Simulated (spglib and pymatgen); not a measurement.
Ti₁₁CuP₈: orthorhombic, a = 9.4058 Å, b = 18.3601 Å, c = 3.4498 Å, α = 90.00°, β = 90.00°, γ = 90.00°.

Problem. Give the spacings of the planes (1 3 -2) and (010) and the angle between them.

Solution. d(1 3 -2) = 1.635 Å, d(010) = 18.360 Å, angle between normals 74.5°; both lie in the zone [201].

Problem. Compute d for (331) and (133) and their interplanar angle.

Solution. d(331) = 2.170 Å, d(133) = 1.122 Å, angle between normals 40.4°; both lie in the zone [3 -4 3].

Problem. Give the spacings of the planes (332) and (-2 3 1) and the angle between them.

Solution. d(332) = 1.467 Å, d(-2 3 1) = 2.532 Å, angle between normals 61.9°; both lie in the zone [-3 -7 15].

The structure is the DFT-relaxed one (GGA, GGA+U or r2SCAN) of Materials Project entry mp-1208222. (spglib and pymatgen; tolerance 0.01 Å.)
